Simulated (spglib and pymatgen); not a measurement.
PrCdAu in P-62m

```cif
data_Au3Cd3Pr3
_chemical_formula_sum 'Pr3 Cd3 Au3'
_space_group_name_H-M_alt 'P-62m'
_space_group_IT_number 189
_space_group_name_Hall 'P -6 -2'
_cell_length_a 7.96590
_cell_length_b 7.96590
_cell_length_c 4.01099
_cell_angle_alpha 90.000
_cell_angle_beta 90.000
_cell_angle_gamma 120.000
loop_
_atom_site_label
_atom_site_type_symbol
_atom_site_symmetry_multiplicity
_atom_site_Wyckoff_symbol
_atom_site_fract_x
_atom_site_fract_y
_atom_site_fract_z
_atom_site_occupancy
Pr1 Pr 3 f 0.00000 0.59450 0.00000 1
Cd1 Cd 3 g 0.74360 0.74360 0.50000 1
Au1 Au 2 d 0.33333 0.66667 0.50000 1
Au2 Au 1 a 0.00000 0.00000 0.00000 1
```

Question: Decompose the zone-centre vibrations into irreducible representations and say which are IR or Raman active.

Answer: Point group -6m2, 9 atoms in the primitive cell, 27 modes. Γ = 2A1' + 2A2' + 7E' + A1'' + 4A2'' + 2E''. Acoustic: E' + A2''. IR active: 6E' + 3A2''. Raman active: 2A1' + 6E' + 2E''. Silent: 2A2' + A1''. (Labels as in phonopy's character tables, standard setting.)

Question: State what symmetry allows for the dielectric, piezoelectric and elastic tensors.

Answer: 
```
Item                                                                                    Value
------------------------  -------------------------------------------------------------------
Point group                                                                              -6m2
Centre of inversion                                                                        no
Chiral (Sohncke) group                                                                     no
Spontaneous polarisation                                                            forbidden
Dielectric tensor                                       2 independent; non-zero ε11, ε22, ε33
Piezoelectric tensor                                    1 independent; non-zero d11, d12, d26
Elastic tensor            5 independent; non-zero C11, C12, C13, C22, C23, C33, C44, C55, C66
```

(Cartesian frame: a along x, b in the xy plane; Voigt indices.)

Structure: Materials Project mp-1205879, relaxed with DFT. Worked out with spglib and pymatgen to 0.01 Å.
